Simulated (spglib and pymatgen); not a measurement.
Simulated powder pattern, Fe Kα, λ = 1.93735 Å (kinematic, ideal powder, no thermal factors, no anomalous dispersion; the 14 strongest lines at most, above 1 %, up to 2θ = 90°):

| 2θ (°) | I/Imax (%) |
|---|---|
| 22.94 | 100 |
| 44.86 | 13 |
| 44.90 | 27 |
| 46.98 | 7.8 |
| 54.73 | 25 |
| 54.81 | 50 |
| 60.14 | 8.5 |
| 73.39 | 8.7 |
| 81.07 | 14 |
| 81.17 | 7.0 |
| 81.25 | 15 |
| 81.29 | 7.2 |
| 85.78 | 4.8 |
| 85.85 | 4.8 |

Which structure gives this pattern?
A) Li2FeO2F, P-3m1 (No. 164), a = b = 2.9674 Å, c = 14.4911 Å, α = β = 90.00°, γ = 120.00°
B) LiCrP2O7, C2 (No. 5), a = 6.5412 Å, b = 8.1413 Å, c = 4.5038 Å, α = γ = 90.00°, β = 103.51°
C) Li4TiCrO6, C2 (No. 5), a = 5.0568 Å, b = 8.7874 Å, c = 5.1184 Å, α = γ = 90.00°, β = 109.21°
D) Li2CrFeO4, P2/m (No. 10), a = 5.1540 Å, b = 2.9743 Å, c = 5.1673 Å, α = γ = 90.00°, β = 109.51°

D, Li2CrFeO4, P2/m (No. 10), a = 5.1540 Å, b = 2.9743 Å, c = 5.1673 Å, α = γ = 90.00°, β = 109.51°

Other candidates: LiCrP2O7, DFT-relaxed, Materials Project mp-27035; Li4TiCrO6, DFT-relaxed, Materials Project mp-754105; Li2FeO2F, DFT-relaxed, Materials Project mp-754758.

Coordinates from mp-755048 of the Materials Project (computed, not measured). Worked out with spglib and pymatgen to 0.01 Å.
